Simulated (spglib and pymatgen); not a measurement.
```yaml
crystal:
  lattice:
    - [4.05931, 0.00000, 0.00000]
    - [-2.02966, 3.51547, 0.00000]
    - [0.00000, 0.00000, 4.07150]
  atoms:
    - { symbol: Gd, position: [0.00000, 0.00000, 0.00000] }
    - { symbol: Si, position: [0.66667, 0.33333, 0.50000] }
    - { symbol: Si, position: [0.33333, 0.66667, 0.50000] }
```

Question: Give the reciprocal lattice vectors (with 2π) and the volume of the Brillouin zone.

Answer: rows in 1/Å:
```
1.5478  0.8936  0.0000
0.0000  1.7873  0.0000
0.0000  0.0000  1.5432
```

Zone volume 4.269 Å⁻³.

Question: Reduce the Γ-centred 12×12×11 Monkhorst–Pack mesh by symmetry and time reversal: how many points are left?

Answer: 114 of 1584.

Coordinates from mp-20125 of the Materials Project (computed, not measured). Worked out with spglib and pymatgen to 0.01 Å.
